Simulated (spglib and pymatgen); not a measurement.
Space group Cmcm (No. 63); a = 4.384 Å, b = 11.256 Å, c = 7.562 Å, α = β = γ = 90.00°

```csv
atom,site,symmetry,x,y,z
Eu,4c,m2m,0.0000,0.4352,0.2500
Sn,8f,m..,0.0000,0.1494,0.0481
Ir,4c,m2m,0.0000,0.7114,0.2500
```

Task: Generate every atomic position in the conventional cell.

Result: 16 atoms, in fractional coordinates:

```csv
atom,x,y,z
Eu,0.0000,0.4352,0.2500
Eu,0.0000,0.5648,0.7500
Eu,0.5000,0.0648,0.7500
Eu,0.5000,0.9352,0.2500
Sn,0.0000,0.1494,0.0481
Sn,0.0000,0.1494,0.4519
Sn,0.0000,0.8506,0.5481
Sn,0.0000,0.8506,0.9519
Sn,0.5000,0.3506,0.5481
Sn,0.5000,0.3506,0.9519
Sn,0.5000,0.6494,0.0481
Sn,0.5000,0.6494,0.4519
Ir,0.0000,0.2886,0.7500
Ir,0.0000,0.7114,0.2500
Ir,0.5000,0.2114,0.2500
Ir,0.5000,0.7886,0.7500
```

Coordinates from mp-22742 of the Materials Project (computed, not measured). By spglib and pymatgen, symprec 0.01 Å.
